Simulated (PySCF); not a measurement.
Ligands exchanged one at a time, Si Br-OH. Isolated molecules, 0 K electronic values unless said otherwise. One relaxed conformer stands for each flexible species; it need not be the lowest. Strings in code marks are SMILES.

Method: PySCF 2.14.0 with B3LYP-D3(BJ)/def2-TZVP // PBE0-D4/def2-TZVP. All candidates: neutral, multiplicity 1. B3LYP has the VWN-RPA correlation part, as in Gaussian. Delta-SCF ions had no search for a lower state. 

LUMO: -1.22 eV
HOMO–LUMO gap: 7.01 eV
vertical ionisation energy (Delta-SCF): 10.31 eV

Problem. Which member has these values?
(A) `Br[Si](Br)(Br)Br`
(B) `O[Si](Br)(Br)Br` (H–O–Si–Br torsion 180°)
(C) `O[Si](O)(O)Br`
(D) `O[Si](O)(Br)Br` (H–O–Si–Br torsion -66°, Br–Si–O–H torsion -46°)

Solution. B, `O[Si](Br)(Br)Br` (H–O–Si–Br torsion 180°). The others give `Br[Si](Br)(Br)Br`: -1.89 eV, 6.52 eV, 10.33 eV; `O[Si](O)(Br)Br` (H–O–Si–Br torsion -66°, Br–Si–O–H torsion -46°): -0.50 eV, 7.65 eV, 10.42 eV; `O[Si](O)(O)Br`: -0.08 eV, 8.19 eV, 10.84 eV
